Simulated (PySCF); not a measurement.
NaH, SMILES [NaH]. Atoms are numbered in the order given.

```xyz
2

Na     0.0000     0.0000    -0.1569
H      0.0000     0.0000     1.7264
```

Coordinates come from a PBE0-D3(BJ)/def2-TZVPD optimisation.

Computed with HF/def2-TZVPD in PySCF.

Isolated molecule, no solvent.

**Question.** Estimate the frontier levels, gap, dipole moment and polarisability. (The exact figures need the calculation; the answer reports its results.)

**Answer.** 
| Property | Value |
|---|---|
| highest occupied level | -7.48 eV |
| lowest empty level | -0.13 eV |
| orbital gap | 7.35 eV |
| dipole moment | 6.94 D |
| quadrupole, principal values (traceless, Buckingham form, about the centre of nuclear charge) | -7.96, 3.98, 3.98 D·Å |
| mean static polarisability | 33.0 bohr³ (4.89 Å³) |
| polarisability, principal values | 31.7, 31.7, 35.6 bohr³ |
